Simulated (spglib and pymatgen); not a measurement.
# Al8Cr5: a form to analyse

The cell below is in an arbitrary setting: basis, origin, orientation and order of atoms are not standard.

```cif
data_Al16Cr10
_chemical_formula_sum 'Al16 Cr10'
_space_group_name_H-M_alt 'P 1'
_space_group_IT_number 1
_cell_length_a 7.87892
_cell_length_b 9.07262
_cell_length_c 7.87892
_cell_angle_alpha 54.848
_cell_angle_beta 109.695
_cell_angle_gamma 125.828
loop_
_space_group_symop_operation_xyz
  'x, y, z'
loop_
_atom_site_label
_atom_site_type_symbol
_atom_site_fract_x
_atom_site_fract_y
_atom_site_fract_z
_atom_site_occupancy
Al1 Al 0.11948 0.77966 0.71291 1
Al2 Al 0.74808 0.77966 0.08431 1
Al3 Al 0.50538 0.39376 0.09881 1
Al4 Al 0.78418 0.41391 0.47021 1
Al5 Al 0.50538 0.02236 0.84161 1
Al6 Al 0.13963 0.41391 0.11476 1
Al7 Al 0.44968 0.72396 0.24811 1
Al8 Al 0.74808 0.39376 0.85611 1
Al9 Al 0.08968 0.36396 0.47021 1
Al10 Al 0.13963 0.05846 0.82566 1
Al11 Al 0.40258 0.32571 0.47021 1
Al12 Al 0.05143 0.32571 0.82136 1
Al13 Al 0.05143 0.67686 0.11906 1
Al14 Al 0.11948 0.02236 0.22751 1
Al15 Al 0.22758 0.72396 0.47021 1
Al16 Al 0.44968 0.50186 0.69231 1
Cr1 Cr 0.79833 0.07261 0.12436 1
Cr2 Cr 0.42113 0.69541 0.81926 1
Cr3 Cr 0.77078 0.26316 0.25211 1
Cr4 Cr 0.98888 0.04506 0.47021 1
Cr5 Cr 0.77018 0.69541 0.47021 1
Cr6 Cr 0.79833 0.72676 0.81606 1
Cr7 Cr 0.45248 0.07261 0.47021 1
Cr8 Cr 0.63508 0.90936 0.47021 1
Cr9 Cr 0.42113 0.04446 0.12116 1
Cr10 Cr 0.77078 0.04506 0.68831 1
```

**Question.** Reduce this cell to its standard setting and name the space group.

**Answer.** Trigonal, point group 3m, Pearson symbol hR26; the primitive cell holds 26 atoms. Sites, in one of the equivalent choices of origin:

Space group R3m, hexagonal axes (No. 160); a = b = 12.884 Å, c = 7.791 Å, α = β = 90.00°, γ = 120.00°

| atom | site | symmetry | x | y | z |
|---|---|---|---|---|---|
| Al | 3a | 3m | 0.0000 | 0.0000 | 0.3035 |
| Al | 9b | .m | 0.1185 | 0.2370 | 0.2350 |
| Al | 9b | .m | 0.0740 | 0.1481 | 0.5895 |
| Al | 9b | .m | 0.2163 | 0.4326 | 0.0490 |
| Al | 18c | 1 | 0.3285 | 0.0429 | 0.0048 |
| Cr | 3a | 3m | 0.0000 | 0.0000 | 0.8489 |
| Cr | 9b | .m | 0.1454 | 0.0727 | 0.0573 |
| Cr | 9b | .m | 0.4361 | 0.2181 | 0.2302 |
| Cr | 9b | .m | 0.5503 | 0.1006 | 0.0846 |

Structure: Materials Project mp-19954, relaxed with DFT. Worked out with spglib and pymatgen to 0.01 Å.
